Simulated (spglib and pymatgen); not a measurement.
```
Zr5InPb3
1.0
    8.89844     0.00000     0.00000
   -4.44922     7.70628     0.00000
    0.00000     0.00000     6.02975
Zr In Pb
10 2 6
Direct
  0.33333   0.66667   0.50000
  0.66667   0.33333   0.50000
  0.66667   0.33333   0.00000
  0.33333   0.66667   0.00000
  0.72200   0.00000   0.25000
  0.27800   0.00000   0.75000
  0.72200   0.72200   0.75000
  0.27800   0.27800   0.25000
  0.00000   0.72200   0.25000
  0.00000   0.27800   0.75000
  0.00000   0.00000   0.50000
  0.00000   0.00000   0.00000
  0.38319   0.00000   0.25000
  0.61681   0.00000   0.75000
  0.38319   0.38319   0.75000
  0.61681   0.61681   0.25000
  0.00000   0.38319   0.25000
  0.00000   0.61681   0.75000
```

### Question
Reduce this cell to its standard setting and name the space group.

### Answer
Hexagonal, point group 6/mmm, Pearson symbol hP18; the primitive cell holds 18 atoms. Sites, in one of the equivalent choices of origin:

Space group P6₃/mcm (No. 193); a = 8.8984 Å, b = 8.8984 Å, c = 6.0297 Å, α = 90.00°, β = 90.00°, γ = 120.00°

```
atom  site  symmetry       x       y       z
----  ----  --------  ------  ------  ------
Zr      4d       3.2  0.3333  0.6667  0.0000
Zr      6g       m2m  0.2780  0.2780  0.2500
In      2b      -3.m  0.0000  0.0000  0.0000
Pb      6g       m2m  0.6168  0.6168  0.2500
```

Coordinates from mp-1190391 of the Materials Project (computed, not measured). Analysis: spglib and pymatgen, 0.01 Å.
